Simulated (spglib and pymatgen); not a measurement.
# TbRe$_{2}$SiC in Cmcm

Space group Cmcm (No. 63); a = 3.9598 Å, b = 10.8967 Å, c = 7.3155 Å, α = β = γ = 90.00°

```tsv
atom	site	symmetry	x	y	z
Tb	4c	m2m	0.0000	0.5426	0.2500
Si	4c	m2m	0.0000	0.2652	0.2500
Re	8f	m..	0.0000	0.1747	0.5604
C	4a	2/m..	0.0000	0.0000	0.0000
```

**Question.** List all atoms of the conventional cell.

**Answer.** 20 atoms, in fractional coordinates:

```csv
atom,x,y,z
Tb,0.0000,0.4574,0.7500
Tb,0.0000,0.5426,0.2500
Tb,0.5000,0.0426,0.2500
Tb,0.5000,0.9574,0.7500
Si,0.0000,0.2652,0.2500
Si,0.0000,0.7348,0.7500
Si,0.5000,0.2348,0.7500
Si,0.5000,0.7652,0.2500
Re,0.0000,0.1747,0.5604
Re,0.0000,0.1747,0.9396
Re,0.0000,0.8253,0.0604
Re,0.0000,0.8253,0.4396
Re,0.5000,0.3253,0.0604
Re,0.5000,0.3253,0.4396
Re,0.5000,0.6747,0.5604
Re,0.5000,0.6747,0.9396
C,0.0000,0.0000,0.0000
C,0.0000,0.0000,0.5000
C,0.5000,0.5000,0.0000
C,0.5000,0.5000,0.5000
```

Coordinates from mp-569505 of the Materials Project (computed, not measured). By spglib and pymatgen, symprec 0.01 Å.
